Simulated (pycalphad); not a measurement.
## Effect of Cu content in Zn-Cu

Computed with pycalphad from the COST 507 light-alloy database (1999), at 1 atm. No gas phase is included, though pure Zn would boil below 1064 °C. The data set is of 1999 and partly superseded. Phase fractions are per mole of atoms. Kinetics are ignored, which matters at the lower temperatures.

One of these alloys has its liquidus at 903 °C, its solidus at 897 °C, and holds FCC_A1 0.51, BCC_B2 0.49 at 97 °C. Which?
A) Zn-94.04Cu (wt.%)
B) Zn-62.13Cu (wt.%)
C) Zn-46.39Cu (wt.%)
D) Zn-30.79Cu (wt.%)

B, Zn-62.13Cu (wt.%). The others: Zn-30.79Cu (wt.%), liquidus 805, solidus 699; Zn-46.39Cu (wt.%), liquidus 857, solidus 847; Zn-94.04Cu (wt.%), liquidus 1064, solidus 1056

FCC_A1 is fcc; BCC_B2 is ordered bcc (B2).
